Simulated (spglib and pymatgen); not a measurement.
LiBH4: hexagonal, a = 4.2028 Å, b = 4.2028 Å, c = 7.4201 Å, α = 90.00°, β = 90.00°, γ = 120.00°.

### Question
Compute d for (203) and (2 -1 0) and their interplanar angle.

### Answer
d(203) = 1.466 Å, d(2 -1 0) = 2.101 Å, angle between normals 45.8°; both lie in the zone [3 6 -2].

### Question
Give the spacings of the planes (100) and (-1 2 -1) and the angle between them.

### Answer
d(100) = 3.640 Å, d(-1 2 -1) = 2.022 Å, angle between normals 90.0°; both lie in the zone [012].

### Question
Give the spacings of the planes (101) and (0 3 -1) and the angle between them.

### Answer
d(101) = 3.268 Å, d(0 3 -1) = 1.197 Å, angle between normals 68.2°; both lie in the zone [-3 1 3].

Structure: Materials Project mp-2659898, relaxed with DFT. By spglib and pymatgen, symprec 0.01 Å.
